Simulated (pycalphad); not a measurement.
**Phase fractions of Al-42.68W (wt.%)**

CALPHAD calculation (pycalphad, COST 507 light-alloy database (1999)), 1 atm. The database dates from 1999; later assessments differ in places, in temperatures and in the compounds included. Phase fractions are per mole of atoms. Diffusion is slow at the low end, where real alloys seldom reach equilibrium.

| T (K) | liquid | AL4W | AL5W | AL12W |
|---|---|---|---|---|
| 1600 | 1.000 | - | - | - |
| 1550 | 0.745 | 0.255 | - | - |
| 1500 | 0.635 | 0.365 | - | - |
| 1450 | 0.586 | 0.414 | - | - |
| 1400 | 0.559 | 0.441 | - | - |
| 1350 | 0.542 | 0.458 | - | - |
| 1300 | 0.530 | 0.470 | - | - |
| 1250 | 0.523 | 0.477 | - | - |
| 1200 | 0.517 | 0.483 | - | - |
| 1125 | 0.414 | - | 0.586 | - |
| 1075 | 0.412 | - | 0.588 | - |
| 1025 | 0.410 | - | 0.590 | - |
| 975 | 0.410 | - | 0.590 | - |
| 925 | - | - | 0.240 | 0.760 |
| 875 | - | - | 0.240 | 0.760 |
| 825 | - | - | 0.240 | 0.760 |
| 775 | - | - | 0.240 | 0.760 |
| 725 | - | - | 0.240 | 0.760 |
| 675 | - | - | 0.240 | 0.760 |
| 625 | - | - | 0.240 | 0.760 |
| 575 | - | - | 0.240 | 0.760 |
| 525 | - | - | 0.240 | 0.760 |

Database names, with the compositions (at.%) that they take in these runs: AL4W: Al 80 W 20; AL5W: Al 83 W 17; AL12W: Al 92 W 8.
